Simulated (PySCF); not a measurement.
Gas-phase reaction: B2O3 + 4 H = B(OH)3 + BH

Energies from PySCF, thermal terms from the rigid-rotor harmonic-oscillator model, ideal gas at 1 bar. † marks an energy on the PBE0/def2-TZVP geometry and frequencies; other levels use their own. MP2 and CCSD(T) freeze the core. 6-31G* has spherical d functions here. Open shells (unrestricted): H (multiplicity 2); the rest are closed-shell singlets. B3LYP is the form with VWN-RPA correlation. MP2 isn't extrapolated to the basis-set limit; its ΔH°(298 K) is -431.8 kJ in def2-SVP and -517.9 kJ in def2-TZVPP. CCSD(T) isn't extrapolated to the basis-set limit; its ΔH°(298 K) is -523.8 kJ in def2-SVP and -606.7 kJ in def2-TZVPP. The harmonic model lacks anharmonicity and excited electronic states, which grow with temperature; levels with a mode under 35 cm⁻¹ are left out. Internal rotation in B(OH)3 is treated as a harmonic vibration of one conformer, which makes the entropy rough. Soft modes under 120 cm⁻¹ make the harmonic entropy rough for B2O3.

ΔH° and ΔS° at 298 K: B3LYP/6-31G* -513 kJ, -304 J/K; CCSD(T)/def2-SVP† -524 kJ, -302 J/K; HF/def2-TZVP† -425 kJ, -302 J/K; M06-2X/def2-TZVP† -572 kJ, -302 J/K; MP2/def2-SVP† -432 kJ, -302 J/K.

Problem. With the heat capacities included, give log10 K (1 bar) at 600, 800, 1000, 2000, 2500 K from B3LYP/6-31G*, CCSD(T)/def2-SVP†, HF/def2-TZVP†, M06-2X/def2-TZVP†, MP2/def2-SVP†.

Solution. 
| T (K) | B3LYP/6-31G* | CCSD(T)/def2-SVP† | HF/def2-TZVP† | M06-2X/def2-TZVP† | MP2/def2-SVP† |
|---|---|---|---|---|---|
| 600 | 28.4 | 29.4 | 20.8 | 33.6 | 21.4 |
| 800 | 16.9 | 17.7 | 11.2 | 20.8 | 11.7 |
| 1000 | 9.9 | 10.6 | 5.4 | 13.1 | 5.8 |
| 2000 | -4.3 | -3.9 | -6.4 | -2.6 | -6.3 |
| 2500 | -7.1 | -6.8 | -8.9 | -5.8 | -8.7 |
